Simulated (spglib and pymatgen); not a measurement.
Ca(Cu2P)2 in P4₂/mnm

Space group P4₂/mnm (No. 136); a = 7.249 Å, b = 7.249 Å, c = 3.777 Å, α = 90.00°, β = 90.00°, γ = 90.00°

```csv
atom,site,symmetry,x,y,z
Ca,2a,m.mm,0.0000,0.0000,0.0000
Cu,8i,m..,0.1642,0.5836,0.0000
P,4f,m.2m,0.2807,0.2807,0.0000
```

All Ca atoms are moved by 0.15 Å along [111], the rest is kept.

**Question.** Give the symmetry of the changed crystal and its independent sites.

**Answer.** Monoclinic, point group m (order 2, from 16), Pearson symbol mS28. Sites in one of the equivalent settings:

Space group Cm (No. 8); a = b = 10.252 Å, c = 3.777 Å, α = β = γ = 90.00°

```json
[
 {"atom": "Ca", "site": "2a", "symmetry": "m", "x": "0.5137", "y": "0.0000", "z": "0.5137"},
 {"atom": "Ca", "site": "2a", "symmetry": "m", "x": "0.0137", "y": "0.0000", "z": "0.0137"},
 {"atom": "Cu", "site": "4b", "symmetry": "1", "x": "0.1261", "y": "0.2903", "z": "0.0000"},
 {"atom": "Cu", "site": "4b", "symmetry": "1", "x": "0.3739", "y": "0.2097", "z": "0.0000"},
 {"atom": "Cu", "site": "4b", "symmetry": "1", "x": "0.2903", "y": "0.3739", "z": "0.5000"},
 {"atom": "Cu", "site": "4b", "symmetry": "1", "x": "0.2097", "y": "0.1261", "z": "0.5000"},
 {"atom": "P", "site": "2a", "symmetry": "m", "x": "0.7193", "y": "0.0000", "z": "0.0000"},
 {"atom": "P", "site": "2a", "symmetry": "m", "x": "0.2807", "y": "0.0000", "z": "0.0000"},
 {"atom": "P", "site": "4b", "symmetry": "1", "x": "0.5000", "y": "0.2807", "z": "0.5000"}
]
```

The structure is the DFT-relaxed one (GGA, GGA+U or r2SCAN) of Materials Project entry mp-22295. Analysis: spglib and pymatgen, 0.01 Å.
